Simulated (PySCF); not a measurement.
All values below come from PySCF with PBE-D3(BJ)/def2-TZVP // B3LYP-D3(BJ)/def2-TZVP. All species are isolated molecules in the gas phase. 

Reference species (SMILES): `Br[Si](Br)Br` (neutral, multiplicity 2).

The dipole moment is 0.35 D.

Changed species: `[SiH2]Br` (radical fragment; the reference has radical fragment).

### Question
Predict the effect on the dipole moment.

### Answer
the dipole moment rises by 0.67 D, to 1.02 D.
